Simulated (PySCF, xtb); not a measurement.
ClGeH3Zn, SMILES [Cl][Zn][GeH3].

Harmonic wavenumbers (cm⁻¹) from GFN2-xTB (xtb) at its own minimum, in rising order: 26, 26, 183, 313, 378, 379, 812, 887, 888, 1986, 2058, 2060.

Question: What does PBE-D3(BJ)/def2-SVP run with PySCF 2.14.0 give at its own minimum? (An estimate is asked for; the answer gives what the named calculation found.)

Answer: 77, 77, 218, 406, 406, 429, 758, 854, 854, 2063, 2079, 2079. Paired by order, the mean absolute difference is 45 cm⁻¹ and the zero-point energies are 14.3 and 14.7 kcal/mol.
